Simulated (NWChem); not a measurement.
C₃H₄F₂Si; SMILES [SiH2](C=C=CF)F

```xyz
10

F     -0.4256    -3.1735     0.0877
C      0.4361    -2.2061     0.4049
C      0.4670    -1.0436    -0.2015
C      0.4952     0.1484    -0.7471
Si    -0.5554     1.5360    -0.0692
F      0.4140     2.7427     0.4336
H      1.1235    -2.4747     1.2132
H      1.1339     0.3189    -1.6271
H     -1.4272     2.0990    -1.1374
H     -1.3395     1.0376     1.0903
```
Atoms are numbered in this order, from 1.

Program: NWChem. Pople sets run with spherical d functions. Geometry: optimised at PBE0/def2-SVP. Level PBE/6-31G*: energy and gradient on several grids; changes count from the extra-fine grid, which is no exact limit either.

| grid | size of the energy change (μHa) | largest change of a gradient component (μHa/bohr) |
|---|---|---|
| xcoarse | 7000 | 5000 |
| coarse | 100 | 300 |
| medium | < 10 | 100 |
| fine | < 10 | < 30 |
| xfine | < 10 | < 30 |
